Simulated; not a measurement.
This cell was written in a non-standard basis with a shifted origin.

```yaml
crystal:
  lattice:
    - [0.00000, 0.00000, 14.66262]
    - [-1.85256, 3.20873, 0.00000]
    - [-3.70513, 0.00000, 0.00000]
  atoms:
    - { symbol: Se, position: [0.49120, 0.38179, 0.92706] }
    - { symbol: Se, position: [0.99120, 0.04845, 0.59372] }
    - { symbol: Se, position: [0.22152, 0.04845, 0.59372] }
    - { symbol: Se, position: [0.72152, 0.38179, 0.92706] }
    - { symbol: Zr, position: [0.60636, 0.04845, 0.59372] }
    - { symbol: Zr, position: [0.10636, 0.38179, 0.92706] }
```

Q: Determine the space group and list the independent atoms.

A: Hexagonal, point group 6/mmm, Pearson symbol hP6; the primitive cell holds 6 atoms. Sites, in one of the equivalent choices of origin:

Space group P6₃/mmc (No. 194); a = 3.705 Å, b = 3.705 Å, c = 14.663 Å, α = 90.00°, β = 90.00°, γ = 120.00°

```
atom  site  symmetry       x       y       z
----  ----  --------  ------  ------  ------
Zr      2c      -6m2  0.3333  0.6667  0.2500
Se      4f       3m.  0.6667  0.3333  0.1348
```

Cell and atoms are relaxed ones (PBE, not spin-polarised, no dispersion term). The cell is a decorated prototype, which may or may not be a known phase. Analysis: spglib and pymatgen, 0.01 Å.
